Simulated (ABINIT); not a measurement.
A self-consistent single point of W (Im-3m, 1 atom in the cell) with ABINIT

Level of theory: PBE, norm-conserving pseudopotentials (PseudoDojo nc-sr-05 PBE standard) (plane waves; ABINIT).

This input was run:

```
# W, PseudoDojo nc-sr-05 PBE standard
pp_dirpath "./"
pseudos "W.upf"
acell 3*1.0
rprim
        -2.9814398041    2.9814398041    2.9814398041
         2.9814398041   -2.9814398041    2.9814398041
         2.9814398041    2.9814398041   -2.9814398041
natom 1
ntypat 1
znucl 74
typat 1
xcart    0.0000000000    0.0000000000    0.0000000000
ecut 37
ixc 11
occopt 7
tsmear 0.00999582
nband 12
kptopt 1
ngkpt 19 19 19
nshiftk 1
shiftk 0 0 0
nstep 80
toldfe 1.0e-09
prtwf 0
prtden 0
prtvol 1
```

Log, with long lists cut:

```
 Symmetries : space group Im -3 m (#229); Bravais cI (body-center cubic)

 -outvars: echo values of preprocessed input variables --------
            acell      1.0000000000E+00  1.0000000000E+00  1.0000000000E+00 Bohr
             ecut      3.70000000E+01 Hartree
              ixc          11
         kptrlatt       19    0    0      0   19    0      0    0   19
          kptrlen      9.81160992E+01
            natom           1
            nband          12
            ngfft          30      30      30
             nkpt         220
            nstep          80
             nsym          48
           ntypat           1
           occopt           7
            rprim     -2.9814398041E+00  2.9814398041E+00  2.9814398041E+00
                       2.9814398041E+00 -2.9814398041E+00  2.9814398041E+00
                       2.9814398041E+00  2.9814398041E+00 -2.9814398041E+00
          spgroup         229
           toldfe      1.00000000E-09 Hartree
           tsmear      9.99582000E-03 Hartree
            typat      1
            znucl       74.00000

== DATASET  1 ==================================================================

 Exchange-correlation functional for the present dataset will be:
  GGA: Perdew-Burke-Ernzerhof functional - ixc=11
 Citation for XC functional:
  J.P.Perdew, K.Burke, M.Ernzerhof, PRL 77, 3865 (1996)

 Real(R)+Recip(G) space primitive vectors, cartesian coordinates (Bohr,Bohr^-1):
 R(1)= -2.9814398  2.9814398  2.9814398  G(1)=  0.0000000  0.1677042  0.1677042
 R(2)=  2.9814398 -2.9814398  2.9814398  G(2)=  0.1677042  0.0000000  0.1677042
 R(3)=  2.9814398  2.9814398 -2.9814398  G(3)=  0.1677042  0.1677042  0.0000000
 Unit cell volume ucvol=  1.0600787E+02 bohr^3
 Angles (23,13,12)=  1.09471221E+02  1.09471221E+02  1.09471221E+02 degrees

 getcut: wavevector=  0.0000  0.0000  0.0000  ngfft=  30  30  30
         ecut(hartree)=     37.000   => boxcut(ratio)=   2.12162

12 -101130 3 -1 1396                          pspcod,pspxc,lmax,lloc,mmax
     nproj     2     2     2     2

   1.63903543E+02                                ecore*ucvol(ha*bohr**3)

 newkpt: prtvol=0 or 1, do not print more k-points.
_setup2: Arith. and geom. avg. npw (full set) are    1139.566    1139.547

--- !BeginCycle
solver: {iscf: 7, nstep: 80, nline: 4, wfoptalg: 0, }
tolerances: {toldfe: 1.00E-09, }
...

     iter   Etot(hartree)      deltaE(h)  residm     vres2
 ETOT  1  -75.825981942178    -7.583E+01 5.936E-01 2.898E+01
 ETOT  2  -75.852318049772    -2.634E-02 6.749E-02 3.257E+00
 ETOT  3  -75.852941991249    -6.239E-04 1.247E-02 3.064E-03
 ETOT  4  -75.852942807305    -8.161E-07 5.409E-03 1.890E-05
 ETOT  5  -75.852942811077    -3.771E-09 1.873E-03 1.028E-08
 ETOT  6  -75.852942811081    -3.823E-12 5.049E-03 4.042E-10
 ETOT  7  -75.852942811080     4.405E-13 1.055E-03 9.370E-13

 At SCF step    7, etot is converged :
  for the second time, diff in etot=  4.405E-13 < toldfe=  1.000E-09

 Cartesian components of stress tensor (hartree/bohr^3)
  sigma(1 1)= -2.91083998E-04  sigma(3 2)=  0.00000000E+00
  sigma(2 2)= -2.91083998E-04  sigma(3 1)=  0.00000000E+00
  sigma(3 3)= -2.91083998E-04  sigma(2 1)=  0.00000000E+00

 ----iterations are completed or convergence reached----

 reduced coordinates (array xred) for    1 atoms
       0.000000000000      0.000000000000      0.000000000000
 cartesian forces (eV/Angstrom) at end:
    1     -0.00000000000000    -0.00000000000000    -0.00000000000000
 frms,max,avg= 0.0000000E+00 0.0000000E+00   0.000E+00  0.000E+00  0.000E+00 e/A
 length scales=  1.000000000000  1.000000000000  1.000000000000 bohr
              =  0.529177208590  0.529177208590  0.529177208590 angstroms
 Fermi (or HOMO) energy (hartree) =   0.72598   Average Vxc (hartree)=  -0.51884
 Eigenvalues (hartree) for nkpt= 220  k points:
 kpt#   1, nband= 12, wtk=  0.00015, kpt=  0.0000  0.0000  0.0000 (reduced coord)
  -1.99934   -0.65975   -0.65975   -0.65975    0.37043    0.68065    0.68065    0.68065
   0.81022    0.81022    1.26008    1.26008
      occupation numbers for kpt#   1
   2.00000    2.00000    2.00000    2.00000    2.00000    2.00000    2.00000    2.00000
   0.00000    0.00000    0.00000    0.00000
 prteigrs : prtvol=0 or 1, do not print more k-points.

--- !EnergyTerms
comment             : Components of total free energy in Hartree
kinetic             :  2.03350720068792E+01
hartree             :  7.95164886328831E+00
xc                  : -1.65885912147088E+01
Ewald energy        : -5.98108466857813E+01
psp_core            :  1.54614498215034E+00
local_psp           : -4.18885676623490E+01
non_local_psp       :  1.26027733083464E+01
internal            : -7.58523664021750E+01
'-kT*entropy'       : -5.76408905152804E-04
total_energy        : -7.58529428110801E+01
total_energy_eV     : -2.06406354374293E+03
band_energy         : -4.47517421947817E+00
...

-Cartesian components of stress tensor (GPa)         [Pressure=  8.5640E+00 GPa]
- sigma(1 1)= -8.56398545E+00  sigma(3 2)=  0.00000000E+00
- sigma(2 2)= -8.56398545E+00  sigma(3 1)=  0.00000000E+00
- sigma(3 3)= -8.56398545E+00  sigma(2 1)=  0.00000000E+00

 Calculation completed.
```

The run converged in 7 iterations.

The starting cell comes from a database of computed structures (which also holds hypothetical and non-ambient phases and stackings), without a prior relaxation at this level. Its lattice was rescaled by a random factor within 2.5 % of one. Spin polarisation is off. With a pressure of about 9 GPa the cell is away from its equilibrium volume at this level.

Cost on one core of a shared machine: roughly 2 min.
